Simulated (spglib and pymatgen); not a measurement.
Space group P4/mmm (No. 123); a = b = 3.9630 Å, c = 7.1180 Å, α = β = γ = 90.00°

```tsv
atom	site	symmetry	x	y	z
Ag	1c	4/mmm	0.5000	0.5000	0.0000
P	1b	4/mmm	0.0000	0.0000	0.5000
Pt	1a	4/mmm	0.0000	0.0000	0.0000
Pt	4i	2mm.	0.0000	0.5000	0.2970
```

In a 2×2×2 supercell of the conventional cell, repeated periodically, the Pt atom at (0.0000, 0.0000, 0.0000) of the first cell is replaced by Sc; no atom relaxes.

Question: Give the symmetry of the changed crystal and its independent sites.

Answer: Tetragonal, point group 4/mmm (order 16, from 16), Pearson symbol tP56. Geometry alone; nothing is said of energy. Sites in one of the equivalent settings:

Space group P4/mmm (No. 123); a = b = 7.9260 Å, c = 14.2360 Å, α = β = γ = 90.00°

```
atom  site  symmetry       x       y       z
----  ----  --------  ------  ------  ------
Ag      4j      m.2m  0.2500  0.2500  0.0000
Ag      4k      m.2m  0.2500  0.2500  0.5000
P       2g       4mm  0.0000  0.0000  0.2500
P       4i      2mm.  0.0000  0.5000  0.2500
P       2h       4mm  0.5000  0.5000  0.2500
Sc      1a     4/mmm  0.0000  0.0000  0.0000
Pt      1b     4/mmm  0.0000  0.0000  0.5000
Pt      2f      mmm.  0.0000  0.5000  0.0000
Pt      2e      mmm.  0.0000  0.5000  0.5000
Pt      1c     4/mmm  0.5000  0.5000  0.0000
Pt      1d     4/mmm  0.5000  0.5000  0.5000
Pt      8s       .m.  0.0000  0.2500  0.3515
Pt      8s       .m.  0.0000  0.2500  0.1485
Pt      8t       .m.  0.2500  0.5000  0.3515
Pt      8t       .m.  0.2500  0.5000  0.1485
```

Structure: Materials Project mp-1025385, relaxed with DFT. By spglib and pymatgen, symprec 0.01 Å.
